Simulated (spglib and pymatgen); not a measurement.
# MnHg$_{2}$Te$_{3}$ in P3m1

```cif
data_Hg2MnTe3
_chemical_formula_sum 'Mn1 Hg2 Te3'
_space_group_name_H-M_alt 'P3m1'
_space_group_IT_number 156
_space_group_name_Hall 'P 3 -2"'
_cell_length_a 4.61287
_cell_length_b 4.61287
_cell_length_c 11.18012
_cell_angle_alpha 90.000
_cell_angle_beta 90.000
_cell_angle_gamma 120.000
loop_
_atom_site_label
_atom_site_type_symbol
_atom_site_symmetry_multiplicity
_atom_site_Wyckoff_symbol
_atom_site_fract_x
_atom_site_fract_y
_atom_site_fract_z
_atom_site_occupancy
Mn1 Mn 1 b 0.33333 0.66667 0.66284 1
Hg1 Hg 1 a 0.00000 0.00000 0.99672 1
Hg2 Hg 1 c 0.66667 0.33333 0.33830 1
Te1 Te 1 a 0.00000 0.00000 0.25061 1
Te2 Te 1 c 0.66667 0.33333 0.59399 1
Te3 Te 1 b 0.33333 0.66667 0.90753 1
```

Question: Decompose the zone-centre vibrations into irreducible representations and say which are IR or Raman active.

Answer: Point group 3m, 6 atoms in the primitive cell, 18 modes. Γ = 6A1 + 6E. Acoustic: A1 + E. IR active: 5A1 + 5E. Raman active: 5A1 + 5E. Silent: none. (Labels as in phonopy's character tables, standard setting.)

Question: State what symmetry allows for the dielectric, piezoelectric and elastic tensors.

Answer: 
- Point group = 3m
- Centre of inversion = no
- Chiral (Sohncke) group = no
- Spontaneous polarisation = allowed, components z
- Dielectric tensor = 2 independent; non-zero ε11, ε22, ε33
- Piezoelectric tensor = 4 independent; non-zero d15, d16, d21, d22, d24, d31, d32, d33
- Elastic tensor = 6 independent; non-zero C11, C12, C13, C14, C22, C23, C24, C33, C44, C55, C56, C66

(Cartesian frame: a along x, b in the xy plane; Voigt indices.)

Structure: Materials Project mp-1221591, relaxed with DFT. Worked out with spglib and pymatgen to 0.01 Å.
